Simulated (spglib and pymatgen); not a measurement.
**CaZn(SiO$_{3}$)$_{2}$ in C2/c**

```cif
data_Ca4O24Si8Zn4
_chemical_formula_sum 'Ca4 Zn4 Si8 O24'
_space_group_name_H-M_alt 'C2/c'
_space_group_IT_number 15
_space_group_name_Hall '-C 2yc'
_cell_length_a 9.96426
_cell_length_b 9.09828
_cell_length_c 5.32473
_cell_angle_alpha 90.000
_cell_angle_beta 106.321
_cell_angle_gamma 90.000
loop_
_atom_site_label
_atom_site_type_symbol
_atom_site_symmetry_multiplicity
_atom_site_Wyckoff_symbol
_atom_site_fract_x
_atom_site_fract_y
_atom_site_fract_z
_atom_site_occupancy
Ca1 Ca 4 e 0.00000 0.70272 0.25000 1
Zn1 Zn 4 e 0.00000 0.09600 0.25000 1
Si1 Si 8 f 0.21377 0.40787 0.26934 1
O1 O 8 f 0.15114 0.51749 0.00286 1
O2 O 8 f 0.13874 0.25304 0.17663 1
O3 O 8 f 0.11638 0.08949 0.64387 1
```

Q: What layers does a cut along (010) meet, and what is the surface unit cell?

A: Surface mesh 5.325 Å × 9.890 Å, angle 104.8°, area 50.92 Å². The stacking repeats (up to a lateral shift) every 4.549 Å. Layers (atoms within 0.1 Å grouped), per mesh:

```
layer  height (Å)      atoms  gap to next (Å)
-----  ----------  ---------  ---------------
1            0.04  Zn Si2 O2             0.68
2            0.71         O2             0.32
3            1.03         O2             0.68
4            1.71  O2 Si2 Zn             1.01
5            2.72         Ca             0.43
6            3.15         O4             0.43
7            3.58         Ca             1.01
```

Coordinates from mp-6693 of the Materials Project (computed, not measured). Worked out with spglib and pymatgen to 0.01 Å.
